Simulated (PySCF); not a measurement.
Gas-phase reaction: 2 InH + C₂H₂ (acetylene) + 2 NH₂ + 2 CH₄ ⇌ 2 In(CH₃)₂NH₂

Computed with PySCF and rigid-rotor harmonic-oscillator thermochemistry at 1 bar. † marks an energy on the PBE0/def2-TZVP geometry and frequencies; other levels use their own. Open shells (unrestricted): NH₂ (multiplicity 2); the rest are closed-shell singlets. In: scalar-relativistic def2 core potential, no spin-orbit coupling. InH, In(CH₃)₂NH₂: computed as isolated molecules; such fragments, hydroxides, amides, oligomers or adducts are transient or little studied in the gas.

PBE0/def2-TZVP gives ΔH°(298 K) = -743 kJ.

Question: What do BLYP/def2-TZVP†, PBE/def2-SVP, ωB97X-V/def2-TZVP† give?

Answer: BLYP/def2-TZVP†: -593 kJ; PBE/def2-SVP: -733 kJ; ωB97X-V/def2-TZVP†: -778 kJ. For scale, ΔH°(298 K) is -743 kJ at this level, -756 kJ at ωB97M-V/def2-TZVP†, and runs from -972 to -447 kJ over the 16 levels computed († marks an energy on the PBE0/def2-TZVP geometry).
